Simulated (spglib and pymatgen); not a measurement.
Film: Mg2SnO4, Imma (No. 74), a = 6.0441 Å, b = 6.2228 Å, c = 8.6045 Å, α = β = γ = 90.00°.

Substrate: InP, F-43m (No. 216), a = b = c = 5.9039 Å, α = β = γ = 90.00°; face (001).

Question: Find a small coincidence cell for low-index faces of Mg2SnO4 on InP (001), and its misfit.

Answer: Several could match; the one computed here: lattice matching after Zur and McGill, cells up to 250 Å², about 3 % in length and 1 % in angle, strain as put on the film; geometry alone, chemistry at the interface ignored.

| film face | film meshes | substrate meshes | area (Å²) | side 1 (Å) | side 2 (Å) | angle (°) | strain 1 (%) | strain 2 (%) |
|---|---|---|---|---|---|---|---|---|
| (100) | 2 | 6 | 104.6 | 8.35 | 12.52 | 90.0 | -3.0 | +0.6 |
| (010) | 2 | 6 | 104.6 | 5.90 | 17.71 | 90.0 | -2.3 | +2.9 |
| (001) | none | – | – | – | – | – | – | – |
| (110) | 4 | 9 | 156.9 | 12.52 | 12.52 | 90.0 | +2.5 | +2.5 |

InP: Structure: Materials Project mp-20351, relaxed with DFT.

Coordinates from mp-34022 of the Materials Project (computed, not measured). Analysis: spglib and pymatgen, 0.01 Å.
